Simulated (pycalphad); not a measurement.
CALPHAD calculation (pycalphad, COST 507 light-alloy database (1999)), 1 atm. These are 1990s assessments: newer ones move some temperatures and phases. Phase fractions are per mole of atoms.

Task: Give the equilibrium state of Mg-62.25Zn (wt.%) at 127 °C.

Result: 
```
T = 400.00 K, P = 101325 Pa, N = 1 mol of atoms
G = -21069 J/mol, H = -4290 J/mol, S = 41.95 J/(mol K)  (SER reference)
chemical potentials (J/mol): Mg -13485, Zn -33443
phase             fraction      x(Mg)      x(Zn)
MGZN                0.7277     0.4800     0.5200
HCP_A3              0.2723     0.9942     0.0058
```

Task: Give the equilibrium state of Mg-62.25Zn (wt.%) at 327 °C.

Result: 
```
T = 600.00 K, P = 101325 Pa, N = 1 mol of atoms
G = -30638 J/mol, H = 1370 J/mol, S = 53.35 J/(mol K)  (SER reference)
chemical potentials (J/mol): Mg -22798, Zn -43429
phase             fraction      x(Mg)      x(Zn)
MG7ZN3              0.5875     0.7183     0.2817
MGZN                0.4125     0.4800     0.5200
```

Database names, with the compositions (at.%) that they take in these runs: MG7ZN3: Mg 72 Zn 28; MGZN: Zn 52 Mg 48. HCP_A3 is hcp.
